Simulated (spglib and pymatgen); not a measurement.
A powder of PrB₂Pt₂C is tetragonal.

Simulated powder pattern, Cu Kα1, λ = 1.54056 Å (kinematic, ideal powder, no thermal factors, no anomalous dispersion; the 18 strongest lines at most, above 1 %, up to 2θ = 90°):

```csv
2θ (°),I/Imax (%)
16.39,34
24.39,13
32.66,12
33.13,31
33.95,8.8
36.75,100
46.86,27
47.21,11
49.97,8.8
58.59,25
59.12,3.5
61.57,23
68.44,8.7
69.53,4.1
78.17,11
80.28,21
87.31,4.3
88.08,9.3
```

**Question.** What lattice and cell parameters give these lines?

**Answer.** Centring I, a = b = 3.8743 Å, c = 10.8069 Å, α = β = γ = 90.00°. Lines: 16.39° (002), 24.39° (101), 32.66° (110), 33.13° (004), 33.95° (103), 36.75° (112), 46.86° (200), 47.21° (114), 49.97° (202), 58.59° (204), 59.12° (213), 61.57° (116), 68.44° (220), 69.53° (008), 78.17° (224), 80.28° (312), 87.31° (314), 88.08° (208). The structure behind the pattern has space group I4/mmm (No. 139); the lines alone need not fix it.

Structure: Materials Project mp-12986, relaxed with DFT. Worked out with spglib and pymatgen to 0.01 Å.
